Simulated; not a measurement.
**BaSrCeTiO6 (F-43m): converging the G0W0 gap**

Aim: see how the G0W0 gap of BaSrCeTiO6 (F-43m) on PBE moves with empty bands and screening cutoff, and what each rung costs.

Main program and level: unnamed code; G0W0 on PBE, plane waves, PAW; PAW set soft_1.

In doubt: one-shot GW on d or f shells is unsure, so the values of those runs are not to be relied on.

### Step 1. Set-up

Symmetry: F-43m, No. 216, cubic system. The conventional cell has a = 8.429 Å, b = 8.429 Å, c = 8.429 Å, α = 90.00°, β = 90.00°, γ = 90.00°. Ba has 12 O at 2.98 Å nearest. Nearest to Sr lie 12 O at 2.98 Å. Nearest to Ce lie 6 O at 2.23 Å. Ti has 6 O at 1.99 Å nearest. O has 1 Ti at 1.99 Å and 1 Ce at 2.23 Å and 2 Sr at 2.98 Å and 2 Ba at 2.98 Å nearest. Farther neighbours and most contacts between anions are not listed.

The cell and positions are those that the Materials Project relaxed with its own functionals (PBE, PBE+U or r2SCAN), kept fixed. Spin-orbit coupling is left out unless a step names it.

### Step 2. 134 empty bands, screening to 54 eV

Now the one-shot GW correction: screening in the RPA, then the self-energy of the levels asked for. This step takes PAW set soft_1 files.

File input.yaml:

```yaml
crystal:
  lattice:
    - [0.0, 4.21455914, 4.21455914]
    - [4.21455914, 0.0, 4.21455914]
    - [4.21455914, 4.21455914, 0.0]
  atoms:
    - { symbol: Ba, position: [0.25, 0.25, 0.25] }
    - { symbol: Sr, position: [0.75, 0.75, 0.75] }
    - { symbol: Ce, position: [0.0, 0.0, 0.0] }
    - { symbol: Ti, position: [0.5, 0.5, 0.5] }
    - { symbol: O, position: [0.73552437, 0.26447563, 0.26447563] }
    - { symbol: O, position: [0.26447563, 0.73552437, 0.73552437] }
    - { symbol: O, position: [0.73552437, 0.73552437, 0.26447563] }
    - { symbol: O, position: [0.26447563, 0.26447563, 0.73552437] }
    - { symbol: O, position: [0.26447563, 0.73552437, 0.26447563] }
    - { symbol: O, position: [0.73552437, 0.26447563, 0.73552437] }
kpoints:
  mp_grid: { grid: [4, 4, 4] }
hamiltonian:
  xc: pbe
  pseudopotentials: { kind: paw, paw: { folder: soft_1 } }
scf:
  occupations: { method: fixed }
gw:
  n_empty_bands: 134
  ecut_chi: 54
  qp_bands: [v3, c3]
  qp_kpoints: band_edges
  screening: { model: contour_deformation }
```

Started as:

```
dft run input.yaml --threads 2 --pin off --max-ram 92160MiB --backend cuda --events-out ev --progress --plain --runs-dir out --devices 1 --max-vram 13GiB
```

Numbers of over 12 decimals in the logs are rounded to 6 here.

The program printed:

```text
GPUs: using 1 of 1 available (devices: 1).
Engine: dft, x86_64-unknown-linux-gnu
Pseudopotentials: kind: paw
Pseudopotential: Ba, paw, valence charge 10, recommended cutoff 420 eV (normal), soft_1/Ba.paw
Pseudopotential: Sr, paw, valence charge 10, recommended cutoff 420 eV (normal), soft_1/Sr.paw
Pseudopotential: Ce, paw, valence charge 12, recommended cutoff 420 eV (normal), soft_1/Ce.paw
Pseudopotential: Ti, paw, valence charge 12, recommended cutoff 420 eV (normal), soft_1/Ti.paw
Pseudopotential: O, paw, valence charge 6, recommended cutoff 420 eV (normal), soft_1/O.paw
Functional definition: PBE
  parameter kappa = 0.804
  parameter beta = 0.066725
  exchange = pbe_x(kappa = kappa, mu = beta*pi^2/3)
  correlation = pbe_c(beta = beta)
device memory: the entry about to start is reckoned to put 1.9 GiB on a device that reports 39.8 GiB free (of which the cap on the GPU budget leaves the run 13.0 GiB)
GPU FFT provider: cuFFT
GPU libraries: cuBLAS 13.8.2, cuFFT 12.4.0, cuSOLVER 12.3.4
Crystal: 10 atoms, lattice volume = 149.722 Å³
Basis set: ecut = 420 eV, 2891 PW (Γ)
Bands: 50, of which v1, the nominal top of the filled ones, is band 40 counted from 1 (39 counted from 0)
Symmetry: 24 space group operations
Space group: F-43m (ITA 216), of the structure as read, at distance tolerance 5.3e-5 Å
k-points: 8 of 64 (time reversal used)
Non-local potential: Ba, projectors of the file, l = 0: 3, l = 1: 2, l = 2: 2, l = 3: 2
Non-local potential: Sr, projectors of the file, l = 0: 3, l = 1: 2, l = 2: 2
Non-local potential: Ce, projectors of the file, l = 0: 3, l = 1: 2, l = 2: 2, l = 3: 3
Non-local potential: Ti, projectors of the file, l = 0: 3, l = 1: 2, l = 2: 3, l = 3: 1
Non-local potential: O, projectors of the file, l = 0: 2, l = 1: 2, l = 2: 1
PAW form: soft (Blöchl's): semilocal exchange-correlation on the pseudo side does not see the compensation charge
PAW one-centre angular grid: Ba, 194 points (default); XC on 64 Gauss nodes
PAW one-centre angular grid: Sr, 110 points (default); XC on 64 Gauss nodes
PAW one-centre angular grid: Ce, 590 points (default); XC on 64 Gauss nodes
PAW one-centre angular grid: Ti, 590 points (default); XC on 64 Gauss nodes
PAW one-centre angular grid: O, 110 points (default); XC on 64 Gauss nodes
Initial density: superposition of atomic densities (chi_scale 0.1, normalization cell, long waves kept (reshape's long-wave potential 0.01 eV rms))
Initial wavefunctions: pseudopotential atomic-orbital guess
GPU buffer pool allocated for 64000 grid points (all kernels)
GPU transforms: local potential and band sums: pruned to the plane-wave sphere, on 40×40×40
Functional: x = pbe(κ = 0.804, μ = 0.219515), c = pbe(β = 0.066725)
SCF iter   1: F=—  HF=-21992.326041 eV  |F-HF|=—  |Δ(HF+E_count)|=         —  Δρ=9.60e-2  dr2=2.75e1  ethr=3.10e-3  ⟨swp⟩=4.4  Hψ=1284  notcnv=0  defer=35
preconditioner: auto → Resta (q_TF=auto, 2.458 Å⁻¹)  ε∞=6.8  [insulator: Δε(μ)=0.578 eV  Ē_g=10.220 eV  n_scr=26 (ndim 8)  ℏωp=24.7 eV  f_vac=0.000  ε∞_Penn≈6.8]
SCF iter   2: F=—  HF=-21993.082444 eV  |F-HF|=—  |Δ(HF+E_count)|=   7.56e-1  Δρ=8.13e-2  dr2=1.09e1  ethr=3.10e-3  ⟨swp⟩=3.9  Hψ=964  notcnv=0  defer=56
SCF iter   3: F=—  HF=-21990.556781 eV  |F-HF|=—  |Δ(HF+E_count)|=    2.53e0  Δρ=4.13e-2  dr2=2.42e0  ethr=3.10e-3  ⟨swp⟩=3.0  Hψ=868  notcnv=0  defer=51
SCF iter   4: F=—  HF=-21990.476182 eV  |F-HF|=—  |Δ(HF+E_count)|=   8.06e-2  Δρ=4.07e-2  dr2=4.90e0  ethr=3.02e-3  ⟨swp⟩=3.6  Hψ=1249  notcnv=0  defer=35
SCF iter   5: F=—  HF=-21990.281938 eV  |F-HF|=—  |Δ(HF+E_count)|=   1.94e-1  Δρ=2.93e-2  dr2=2.33e0  ethr=3.02e-3  ⟨swp⟩=2.0  Hψ=419  notcnv=0  defer=37
SCF iter   6: F=—  HF=-21990.114902 eV  |F-HF|=—  |Δ(HF+E_count)|=   1.67e-1  Δρ=1.00e-2  dr2=1.79e-1  ethr=2.91e-3  ⟨swp⟩=3.0  Hψ=592  notcnv=0  defer=35
SCF iter   7: F=—  HF=-21990.088826 eV  |F-HF|=—  |Δ(HF+E_count)|=   2.61e-2  Δρ=8.93e-4  dr2=2.14e-3  ethr=2.24e-4  ⟨swp⟩=2.8  Hψ=647  notcnv=0  defer=47
SCF iter   8: F=—  HF=-21990.089092 eV  |F-HF|=—  |Δ(HF+E_count)|=   2.66e-4  Δρ=5.20e-4  dr2=9.51e-4  ethr=2.68e-6  ⟨swp⟩=3.1  Hψ=599  notcnv=0  defer=55
SCF iter   9: F=—  HF=-21990.089046 eV  |F-HF|=—  |Δ(HF+E_count)|=   4.64e-5  Δρ=1.17e-4  dr2=4.48e-5  ethr=1.19e-6  ⟨swp⟩=2.8  Hψ=550  notcnv=0  defer=58
SCF iter  10: F=—  HF=-21990.089041 eV  |F-HF|=—  |Δ(HF+E_count)|=   4.81e-6  Δρ=4.08e-5  dr2=4.50e-6  ethr=5.60e-8  ⟨swp⟩=2.2  Hψ=577  notcnv=0  defer=36
SCF iter  11: F=—  HF=-21990.089040 eV  |F-HF|=—  |Δ(HF+E_count)|=   9.13e-7  Δρ=7.17e-6  dr2=1.31e-7  ethr=5.62e-9  ⟨swp⟩=2.4  Hψ=614  notcnv=0  defer=43
SCF iter  12: F=-21990.089040 eV  HF=-21990.089040 eV  |F-HF|=1.84e-8  |Δ(HF+E_count)|=   3.00e-8  Δρ=3.64e-6  dr2=2.46e-8  ethr=1.25e-10  ⟨swp⟩=11.1  Hψ=1635  notcnv=0
SCF 1 converged in 12 iterations: F = -21990.089040 eV  dr2 = 2.46e-8
  greatest PAW one-centre occupation: 0.999 electrons in one spin orbital (limit 2), on the Ti atom at site 3 (counted from 0), in its partial waves of l = 0
device memory: the entry about to start is reckoned to put 2.4 GiB on a device that reports 39.6 GiB free (of which the cap on the GPU budget leaves the run 13.0 GiB)
NSCF: frozen V_eff on 8 k-points
[...]
E_local      = -4434.906360  (includes V_loc(G=0)·N_el)
  E_nonlocal   = 793.702120
  E_hartree    = 1597.986687
  E_xc         = -1072.611613
  E_vxc        = -1157.960813  (∫ρ·V_xc dr)
  E_paw        = -15472.918017  (= ΣΔE_a)
  E_vpaw       = -592.869099  (= ΣTr[D̂ρ^β])
  E_aug_tail   = 0.004470  (compensation charges beyond the density's cutoff)
  E_ewald      = -5323.334629
  E_smearing   = -0.000000  (= −TS)
  E_closure    = -0.000000  (closes the sum)
  Σ components = -21990.089040   (vs F -21990.089040, Δ=0.00e0)
--- Band table (eV; the first three rows and the last of 8) ---
  k-point 0: bands = [... 36 lower, 8.4145, 8.9513, 8.9513, 8.9513, 11.1111, 11.4406, 11.4406, 11.4406, ... 6 higher]
  k-point 1: bands = [... 36 lower, 8.1338, 8.7277, 8.7277, 8.7674, 11.1142, 11.2922, 11.2922, 11.4715, ... 6 higher]
  k-point 2: bands = [... 36 lower, 8.3312, 8.3716, 8.3716, 8.4004, 11.1141, 11.2309, 11.2309, 11.5004, ... 6 higher]
  k-point 7: bands = [... 36 lower, 8.2348, 8.2637, 8.8025, 8.8526, 11.1200, 11.3813, 11.3821, 11.4053, ... 6 higher]
--- G₀W₀: contour deformation, 6 samples at zero and on the imaginary axis and 1 off it, 64 q-points, 134 empty bands' worth ---
  eigenvalues of the whole cell's RPA ε∞ on this k-mesh (on a slab, of 1 + 4πα/V) = 5.5712, 5.5712, 5.5712; static W/v taken at q = 0 is 0.179493
  bands read: the sum over 174 bands ends inside a degenerate multiplet in 1 slot, whose members it reads at an even weight; the widest, k=1: bands 174 to 175 (counted from 1) at 1/2 each
  gw.qp_kpoints: band_edges: 8 of 8 stored k-points solved, in 1 pass; an edge of the gap read off the rows below is read off those points alone
  `?` marks the rows in doubt; gw_qp.tsv's column doubts and the gw_qp event give each row's grounds
    ik  band        ε_KS         Σx   Σc(E_QP)       V_xc       Z   E_QP_lin       E_QP  E_QP is
     0    38      8.9513   -25.3937     4.9227   -20.4656  0.7199     8.9459     8.9459  root
     0    39      8.9513   -25.3937     4.9227   -20.4656  0.7199     8.9459     8.9459  root
     0    40      8.9513   -25.3937     4.9227   -20.4656  0.7199     8.9459     8.9459  root
     0    41     11.1111   -22.4231   -12.1351   -37.2573  0.5930    14.3253    13.8103  root ?
     0    42     11.4406   -23.4988   -11.4394   -37.6279  0.5931    14.6248    14.1303  root ?
     0    43     11.4406   -23.4988   -11.4394   -37.6279  0.5931    14.6248    14.1303  root ?
     1    38      8.7277   -25.0485     4.8322   -20.1965  0.7196     8.7079     8.7079  root
     1    39      8.7277   -25.0485     4.8322   -20.1965  0.7196     8.7079     8.7079  root
     1    40      8.7674   -25.2235     4.8260   -20.4045  0.7170     8.7744     8.7744  root
     1    41     11.1142   -22.4406   -12.1374   -37.2772  0.5929    14.3290    13.8134  root ?
     1    42     11.2922   -21.9959   -10.7718   -35.4343  0.6135    14.3980    13.9588  root ?
     1    43     11.2922   -21.9959   -10.7718   -35.4343  0.6135    14.3980    13.9588  root ?
     2    38      8.3716   -24.6783     4.6626   -20.0081  0.7147     8.3640     8.3640  root
     2    39      8.3716   -24.6783     4.6626   -20.0081  0.7147     8.3640     8.3640  root
     2    40      8.4004   -24.9143     4.6326   -20.3092  0.7113     8.4279     8.4279  root
     2    41     11.1141   -22.4277   -12.1295   -37.2559  0.5930    14.3280    13.8129  root ?
     2    42     11.2309   -22.1198   -10.7767   -35.5951  0.6154    14.3758    13.9294  root ?
     2    43     11.2309   -22.1198   -10.7767   -35.5951  0.6154    14.3758    13.9294  root ?
     3    38      8.7164   -25.7866     4.5524   -21.3696  0.7216     8.8514     8.8517  root
     3    39      8.7164   -25.7866     4.5524   -21.3696  0.7216     8.8514     8.8517  root
     3    40      8.9234   -25.3146     4.9188   -20.3828  0.7197     8.9104     8.9104  root
     3    41     11.1153   -22.4450   -12.1386   -37.2828  0.5928    14.3302    13.8145  root ?
     3    42     11.3462   -22.6489   -11.0655   -36.3989  0.6050    14.4946    14.0307  root ?
     3    43     11.3462   -22.6489   -11.0655   -36.3989  0.6050    14.4946    14.0307  root ?
     4    38      8.3393   -25.6143     4.6144   -21.0921  0.7196     8.4314     8.4316  root
     4    39      8.4486   -25.3487     4.7032   -20.6697  0.7233     8.4728     8.4728  root
     4    40      8.7828   -25.2436     4.8539   -20.3801  0.7201     8.7732     8.7732  root
     4    41     11.1181   -22.4631   -12.1437   -37.3061  0.5926    14.3337    13.8174  root ?
     4    42     11.3090   -22.3646   -10.9411   -35.9884  0.6091    14.4455    13.9917  root ?
     4    43     11.3462   -22.9642   -11.1967   -36.8643  0.6021    14.5263    14.0495  root ?
     5    38      8.4168   -24.9263     4.7265   -20.2016  0.7143     8.4186     8.4186  root
     5    39      8.5055   -24.7779     4.7054   -20.0690  0.7142     8.5020     8.5020  root
     5    40      8.8197   -25.8324     4.6266   -21.3119  0.7253     8.9255     8.9258  root
     5    41     11.1184   -22.4690   -12.1427   -37.3107  0.5925    14.3337    13.8175  root ?
     5    42     11.2745   -22.3327   -10.9004   -35.9310  0.6115    14.4259    13.9724  root ?
     5    43     11.3298   -22.5561   -10.9251   -36.1570  0.6071    14.4596    14.0056  root ?
     6    38      8.6422   -26.3808     4.2774   -22.3815  0.7230     8.9188     8.9202  root
     6    39      8.6698   -26.2316     4.4361   -21.9926  0.7275     8.8661     8.8669  root
     6    40      8.8959   -25.2404     4.9160   -20.3042  0.7194     8.8757     8.8757  root
     6    41     11.1160   -22.4388   -12.1370   -37.2751  0.5928    14.3309    13.8152  root ?
     6    42     11.4035   -23.4513   -11.4922   -37.6532  0.5946    14.6124    14.1132  root ?
     6    43     11.4035   -23.4513   -11.4922   -37.6532  0.5946    14.6124    14.1132  root ?
     7    38      8.2637   -25.1440     4.5045   -20.7361  0.7133     8.3601     8.3603  root
     7    39      8.8025   -25.9693     4.6127   -21.4775  0.7257     8.9231     8.9234  root
     7    40      8.8526   -25.8855     4.6258   -21.3649  0.7263     8.9576     8.9578  root
     7    41     11.1200   -22.4773   -12.1525   -37.3295  0.5924    14.3366    13.8198  root ?
     7    42     11.3813   -22.9637   -11.1892   -36.8385  0.6006    14.5409    14.0670  root ?
     7    43     11.3821   -22.9371   -11.1702   -36.7903  0.6009    14.5372    14.0651  root ?
[key lines of the parts left out:]
SCF converged after 12 iterations
Free energy (F): -21990.089040 eV
Fermi energy:    8.951310 eV
```

It took 14 s on 1 × NVIDIA H100 80GB HBM3 (shared by 6 runs) with 2 threads of AMD EPYC 7R13 (Zen 3), shared host; peak memory 1.2 GiB.

This step gave:

- bands summed: 174
- RPA ε∞ on this mesh (eigenvalues): 5.571, 5.571, 5.571
- plane waves in the screening matrix: 137
- q-points in the mesh: 64
- G0W0 gap on the mesh: 4.852 eV
- k of the valence top: 0.25, -0.5, -0.25
- k of the conduction bottom: 0, 0, 0
- starting gap on the mesh: 2.160 eV
- Z at the valence top: 0.7263
- Z at the conduction bottom: 0.5930
- least direct G0W0 gap on the computed points: 4.862 eV

The gap on the mesh goes from 2.16 eV to 4.85 eV, a correction of +2.69 eV, though a band edge has moved to another state. The program marks an edge row as in doubt.

### Step 3. 381 empty bands, screening to 108 eV

Bands and screening cutoff are moved together, since each hides the error of the other.

Changes to input.yaml since step 2:

```diff
@@ -24,4 +24,4 @@
 gw:
-  n_empty_bands: 134
-  ecut_chi: 54
+  n_empty_bands: 381
+  ecut_chi: 108
   qp_bands: [v3, c3]
```

The program printed:

```text
GPUs: using 1 of 1 available (devices: 1).
[...]
GPU FFT provider: cuFFT
GPU libraries: cuBLAS 13.8.2, cuFFT 12.4.0, cuSOLVER 12.3.4
Crystal: 10 atoms, lattice volume = 149.722 Å³
Basis set: ecut = 420 eV, 2891 PW (Γ)
Bands: 50, of which v1, the nominal top of the filled ones, is band 40 counted from 1 (39 counted from 0)
Symmetry: 24 space group operations
[...]
k-points: 8 of 64 (time reversal used)
[...]
GPU buffer pool allocated for 64000 grid points (all kernels)
[...]
SCF iter   1: F=—  HF=-21992.326041 eV  |F-HF|=—  |Δ(HF+E_count)|=         —  Δρ=9.60e-2  dr2=2.75e1  ethr=3.10e-3  ⟨swp⟩=4.4  Hψ=1284  notcnv=0  defer=35
[...]
SCF iter  12: F=-21990.089040 eV  HF=-21990.089040 eV  |F-HF|=1.84e-8  |Δ(HF+E_count)|=   3.00e-8  Δρ=3.64e-6  dr2=2.46e-8  ethr=1.25e-10  ⟨swp⟩=11.1  Hψ=1635  notcnv=0
SCF 1 converged in 12 iterations: F = -21990.089040 eV  dr2 = 2.46e-8
[...]
NSCF: frozen V_eff on 8 k-points
[...]
G₀W₀ screening: q 1/8
[... further progress lines ...]
[...]
SCF converged after 12 iterations
Free energy (F): -21990.089040 eV
[...]
Internal energy: -21990.089040 eV  (E = F + TS)
E sigma→0 (E₀):  -21990.089040 eV
Fermi energy:    8.951310 eV
[...]
--- Band table (eV; the first three rows and the last of 8) ---
  k-point 0: bands = [... 36 lower, 8.4145, 8.9513, 8.9513, 8.9513, 11.1111, 11.4406, 11.4406, 11.4406, ... 6 higher]
[...]
0    42     11.4406   -23.4988   -12.1002   -37.6279  0.5777    13.8974    13.4696  root ?
     0    43     11.4406   -23.4988   -12.1002   -37.6279  0.5777    13.8974    13.4696  root ?
     1    38      8.7277   -25.0485     4.5783   -20.1965  0.7118     8.4523     8.4541  root
     1    39      8.7277   -25.0485     4.5783   -20.1965  0.7118     8.4523     8.4541  root
     1    40      8.7674   -25.2235     4.5739   -20.4045  0.7090     8.5210     8.5223  root
     1    41     11.1142   -22.4406   -12.7734   -37.2772  0.5784    13.6128    13.1775  root ?
     1    42     11.2922   -21.9959   -11.3943   -35.4343  0.5990    13.6908    13.3364  root ?
     1    43     11.2922   -21.9959   -11.3943   -35.4343  0.5990    13.6908    13.3364  root ?
     2    38      8.3716   -24.6783     4.4032   -20.0081  0.7072     8.1029     8.1047  root
     2    39      8.3716   -24.6783     4.4032   -20.0081  0.7072     8.1029     8.1047  root
[...]
2    41     11.1141   -22.4277   -12.7652   -37.2559  0.5785    13.6120    13.1772  root ?
     2    42     11.2309   -22.1198   -11.3970   -35.5951  0.6010    13.6650    13.3092  root ?
[...]
6    40      8.8959   -25.2404     4.6669   -20.3042  0.7113     8.6250     8.6267  root
[...]
6    43     11.4035   -23.4513   -12.1533   -37.6532  0.5792    13.8819    13.4520  root ?
     7    38      8.2637   -25.1440     4.2320   -20.7361  0.7061     8.0871     8.0878  root
     7    39      8.8025   -25.9693     4.3198   -21.4775  0.7181     8.6298     8.6304  root
     7    40      8.8526   -25.8855     4.3357   -21.3649  0.7186     8.6670     8.6677  root
     7    41     11.1200   -22.4773   -12.7909   -37.3295  0.5779    13.6195    13.1813  root ?
     7    42     11.3813   -22.9637   -11.8410   -36.8385  0.5855    13.8201    13.4152  root ?
     7    43     11.3821   -22.9371   -11.8212   -36.7903  0.5858    13.8174    13.4141  root ?
```

The job ended after 21 s (1 × NVIDIA H100 80GB HBM3 (shared by 6 runs) with 2 threads; peak memory 1.6 GiB).

Numbers from this step:

```yaml
bands_summed: 421
rpa_eps_infinity_on_this_mesh_eigenvalues: 5.536, 5.536, 5.536
plane_waves_in_the_screening_matrix: 387
q_points_in_the_mesh: 64
g0w0_gap_on_the_mesh: 4.481 eV
k_of_the_valence_top: 0, 0, 0
k_of_the_conduction_bottom: 0, 0, 0
starting_gap_on_the_mesh: 2.160 eV
z_at_the_valence_top: 0.7117
z_at_the_conduction_bottom: 0.5786
least_direct_g0w0_gap_on_the_computed_points: 4.481 eV
```

Against the run with 4×4×4 mesh, 134 empty bands, screening to 54 eV, PAW set soft_1 files, the gap moves by −0.37 eV.

### Step 4. 821 empty bands, screening to 180 eV

Changes to input.yaml since step 3:

```diff
@@ -24,4 +24,4 @@
 gw:
-  n_empty_bands: 381
-  ecut_chi: 108
+  n_empty_bands: 821
+  ecut_chi: 180.0
   qp_bands: [v3, c3]
```

The program printed:

```text
GPUs: using 1 of 1 available (devices: 1).
[...]
GPU FFT provider: cuFFT
GPU libraries: cuBLAS 13.8.2, cuFFT 12.4.0, cuSOLVER 12.3.4
Crystal: 10 atoms, lattice volume = 149.722 Å³
Basis set: ecut = 420 eV, 2891 PW (Γ)
Bands: 50, of which v1, the nominal top of the filled ones, is band 40 counted from 1 (39 counted from 0)
Symmetry: 24 space group operations
[...]
k-points: 8 of 64 (time reversal used)
[...]
7    39      8.8025   -25.9693     4.0773   -21.4775  0.7135     8.3842     8.3879  root
     7    40      8.8526   -25.8855     4.0945   -21.3649  0.7139     8.4227     8.4266  root
     7    41     11.1200   -22.4773   -12.9421   -37.3295  0.5715    13.3349    13.0301  root ?
     7    42     11.3813   -22.9637   -12.0162   -36.8385  0.5782    13.5199    13.2399  root ?
     7    43     11.3821   -22.9371   -11.9966   -36.7903  0.5785    13.5173    13.2386  root ?
[key lines of the parts left out:]
SCF converged after 12 iterations
Free energy (F): -21990.089040 eV
Fermi energy:    8.951310 eV
```

Elapsed: 38 s, on 1 × NVIDIA H100 80GB HBM3 (shared by 6 runs) with 2 threads; peak memory 2.6 GiB; 59 s of CPU time.

Numbers from this step:

| Quantity | Value |
| --- | --- |
| bands summed | 861 |
| RPA ε∞ on this mesh (eigenvalues) | 5.514, 5.514, 5.514 |
| plane waves in the screening matrix | 869 |
| G0W0 gap on the mesh | 4.549 eV |
| k of the valence top | 0, 0, 0 |
| k of the conduction bottom | 0, 0, 0 |
| starting gap on the mesh | 2.160 eV |
| least direct G0W0 gap on the computed points | 4.549 eV |

Against the run with 4×4×4 mesh, 381 empty bands, screening to 108 eV, PAW set soft_1 files, the gap moves by +0.07 eV.

(Part 1 of 2 ends here.)

[Paths, hosts, dates, memory and timing lines, banners, echoed tables and standing remarks are left out of the program output.]

[Logs are printed without paths, hosts, clocks, repeated set-up lines and the standing remarks that a program may print on its own settings, such as how far it seeks lower states.]

[Runs of the session that timed out or met a known fault of the program may be left out.]

[Cells called generated may have been cut or substituted from an entry of the Crystallography Open Database or the Materials Project.]

[Hosts, paths, dates, database ids (printed as entryN), source tags and the programs' standing remarks are cut or masked in the printed files.]
